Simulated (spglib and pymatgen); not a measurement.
Space group Fm-3m (No. 225); a = b = c = 8.9054 Å, α = β = γ = 90.00°

```tsv
atom	site	symmetry	x	y	z
Cs	8c	-43m	0.2500	0.2500	0.2500
Na	4b	m-3m	0.5000	0.5000	0.5000
Ru	4a	m-3m	0.0000	0.0000	0.0000
F	24e	4m.m	0.0000	0.0000	0.2296
```

**Question.** List the strongest reflections for Cu Kα1 radiation (λ = 1.54056 Å).

**Answer.** Simulated powder pattern, Cu Kα1, λ = 1.54056 Å (kinematic, ideal powder, no thermal factors, no anomalous dispersion; the 30 strongest lines at most, above 1 %, up to 2θ = 90°):

```json
[
 {"2θ (°)": "17.23", "d (Å)": "5.142", "I/Imax (%)": "17", "hkl": "(111)"},
 {"2θ (°)": "19.92", "d (Å)": "4.453", "I/Imax (%)": "7.2", "hkl": "(200)"},
 {"2θ (°)": "28.32", "d (Å)": "3.149", "I/Imax (%)": "100", "hkl": "(220)"},
 {"2θ (°)": "33.34", "d (Å)": "2.685", "I/Imax (%)": "5.9", "hkl": "(311)"},
 {"2θ (°)": "34.87", "d (Å)": "2.571", "I/Imax (%)": "19", "hkl": "(222)"},
 {"2θ (°)": "40.48", "d (Å)": "2.226", "I/Imax (%)": "38", "hkl": "(400)"},
 {"2θ (°)": "44.30", "d (Å)": "2.043", "I/Imax (%)": "1.5", "hkl": "(331)"},
 {"2θ (°)": "45.51", "d (Å)": "1.991", "I/Imax (%)": "4.2", "hkl": "(420)"},
 {"2θ (°)": "50.14", "d (Å)": "1.818", "I/Imax (%)": "40", "hkl": "(422)"},
 {"2θ (°)": "53.42", "d (Å)": "1.714", "I/Imax (%)": "3.3", "hkl": "(511)+(333)"},
 {"2θ (°)": "58.59", "d (Å)": "1.574", "I/Imax (%)": "23", "hkl": "(440)"},
 {"2θ (°)": "61.56", "d (Å)": "1.505", "I/Imax (%)": "2.9", "hkl": "(531)"},
 {"2θ (°)": "62.53", "d (Å)": "1.484", "I/Imax (%)": "2.4", "hkl": "(442)+(600)"},
 {"2θ (°)": "66.33", "d (Å)": "1.408", "I/Imax (%)": "18", "hkl": "(620)"},
 {"2θ (°)": "70.02", "d (Å)": "1.343", "I/Imax (%)": "5.7", "hkl": "(622)"},
 {"2θ (°)": "73.63", "d (Å)": "1.285", "I/Imax (%)": "7.4", "hkl": "(444)"},
 {"2θ (°)": "76.30", "d (Å)": "1.247", "I/Imax (%)": "1.7", "hkl": "(551)+(711)"},
 {"2θ (°)": "77.18", "d (Å)": "1.235", "I/Imax (%)": "1.0", "hkl": "(640)"},
 {"2θ (°)": "80.67", "d (Å)": "1.190", "I/Imax (%)": "21", "hkl": "(642)"},
 {"2θ (°)": "83.27", "d (Å)": "1.159", "I/Imax (%)": "1.2", "hkl": "(553)+(731)"},
 {"2θ (°)": "87.57", "d (Å)": "1.113", "I/Imax (%)": "3.5", "hkl": "(800)"}
]
```

Structure: Materials Project mp-1112013, relaxed with DFT. (spglib and pymatgen; tolerance 0.01 Å.)
